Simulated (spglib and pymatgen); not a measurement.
The cell below is in an arbitrary setting: basis, origin, orientation and order of atoms are not standard.

```yaml
crystal:
  lattice:
    - [-3.75085, 3.75085, 3.75085]
    - [0.00000, 0.00000, 3.75085]
    - [3.75085, 0.00000, 0.00000]
  atoms:
    - { symbol: Fe, position: [0.49576, 0.67444, 0.38660] }
    - { symbol: Fe, position: [0.49576, 0.17444, 0.88660] }
    - { symbol: Fe, position: [0.99576, 0.17444, 0.38660] }
    - { symbol: Pt, position: [0.99576, 0.67444, 0.88660] }
```

Q: Determine the space group and list the independent atoms.

A: Cubic, point group m-3m, Pearson symbol cP4, Cu3Au type structure; the primitive cell holds 4 atoms. Sites, in one of the equivalent choices of origin:

Space group Pm-3m (No. 221); a = b = c = 3.7509 Å, α = β = γ = 90.00°

```tsv
atom	site	symmetry	x	y	z
Fe	3c	4/mm.m	0.0000	0.5000	0.5000
Pt	1a	m-3m	0.0000	0.0000	0.0000
```

Structure: Materials Project mp-1649, relaxed with DFT. (spglib and pymatgen; tolerance 0.01 Å.)
